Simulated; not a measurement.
```cif
data_Pt2S4
_chemical_formula_sum 'Pt2 S4'
_space_group_name_H-M_alt 'Pnnm'
_space_group_IT_number 58
_space_group_name_Hall '-P 2 2n'
_cell_length_a 5.33613
_cell_length_b 5.54370
_cell_length_c 3.70748
_cell_angle_alpha 90.000
_cell_angle_beta 90.000
_cell_angle_gamma 90.000
loop_
_atom_site_label
_atom_site_type_symbol
_atom_site_symmetry_multiplicity
_atom_site_Wyckoff_symbol
_atom_site_fract_x
_atom_site_fract_y
_atom_site_fract_z
_atom_site_occupancy
Pt1 Pt 2 a 0.00000 0.00000 0.00000 1
S1 S 4 g 0.24376 0.37326 0.00000 1
```

Q: What layers does a cut along (001) meet, and what is the surface unit cell?

A: Surface mesh 5.336 Å × 5.544 Å, angle 90.0°, area 29.58 Å². The stacking repeats (up to a lateral shift) every 3.707 Å. Layers (atoms within 0.1 Å grouped), per mesh:

```
layer  height (Å)  atoms  gap to next (Å)
-----  ----------  -----  ---------------
1            0.00  Pt S2             1.85
2            1.85  Pt S2             1.85
```

Relaxed structure: PBE, not spin-polarised, no dispersion term. These elements were put into this structure type; it need not be a real phase. (spglib and pymatgen; tolerance 0.01 Å.)
